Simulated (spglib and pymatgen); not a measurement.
## Cs$_{2}$NaNdF$_{6}$ in Fm-3m

Space group Fm-3m (No. 225); a = b = c = 9.158 Å, α = β = γ = 90.00°

```json
[
 {"atom": "Cs", "site": "8c", "symmetry": "-43m", "x": "0.2500", "y": "0.2500", "z": "0.2500"},
 {"atom": "Na", "site": "4b", "symmetry": "m-3m", "x": "0.5000", "y": "0.5000", "z": "0.5000"},
 {"atom": "Nd", "site": "4a", "symmetry": "m-3m", "x": "0.0000", "y": "0.0000", "z": "0.0000"},
 {"atom": "F", "site": "24e", "symmetry": "4m.m", "x": "0.0000", "y": "0.0000", "z": "0.2485"}
]
```

List all atoms of the conventional cell.

40 atoms, in fractional coordinates:

| atom | x | y | z |
|---|---|---|---|
| Cs | 0.2500 | 0.2500 | 0.2500 |
| Cs | 0.2500 | 0.2500 | 0.7500 |
| Cs | 0.2500 | 0.7500 | 0.2500 |
| Cs | 0.2500 | 0.7500 | 0.7500 |
| Cs | 0.7500 | 0.2500 | 0.2500 |
| Cs | 0.7500 | 0.2500 | 0.7500 |
| Cs | 0.7500 | 0.7500 | 0.2500 |
| Cs | 0.7500 | 0.7500 | 0.7500 |
| Na | 0.0000 | 0.0000 | 0.5000 |
| Na | 0.0000 | 0.5000 | 0.0000 |
| Na | 0.5000 | 0.0000 | 0.0000 |
| Na | 0.5000 | 0.5000 | 0.5000 |
| Nd | 0.0000 | 0.0000 | 0.0000 |
| Nd | 0.0000 | 0.5000 | 0.5000 |
| Nd | 0.5000 | 0.0000 | 0.5000 |
| Nd | 0.5000 | 0.5000 | 0.0000 |
| F | 0.0000 | 0.0000 | 0.2485 |
| F | 0.0000 | 0.0000 | 0.7515 |
| F | 0.0000 | 0.2485 | 0.0000 |
| F | 0.0000 | 0.2515 | 0.5000 |
| F | 0.0000 | 0.5000 | 0.2515 |
| F | 0.0000 | 0.5000 | 0.7485 |
| F | 0.0000 | 0.7485 | 0.5000 |
| F | 0.0000 | 0.7515 | 0.0000 |
| F | 0.2485 | 0.0000 | 0.0000 |
| F | 0.2485 | 0.5000 | 0.5000 |
| F | 0.2515 | 0.0000 | 0.5000 |
| F | 0.2515 | 0.5000 | 0.0000 |
| F | 0.5000 | 0.0000 | 0.2515 |
| F | 0.5000 | 0.0000 | 0.7485 |
| F | 0.5000 | 0.2485 | 0.5000 |
| F | 0.5000 | 0.2515 | 0.0000 |
| F | 0.5000 | 0.5000 | 0.2485 |
| F | 0.5000 | 0.5000 | 0.7515 |
| F | 0.5000 | 0.7485 | 0.0000 |
| F | 0.5000 | 0.7515 | 0.5000 |
| F | 0.7485 | 0.0000 | 0.5000 |
| F | 0.7485 | 0.5000 | 0.0000 |
| F | 0.7515 | 0.0000 | 0.0000 |
| F | 0.7515 | 0.5000 | 0.5000 |

The structure is the DFT-relaxed one (GGA, GGA+U or r2SCAN) of Materials Project entry mp-1110981. (spglib and pymatgen; tolerance 0.01 Å.)
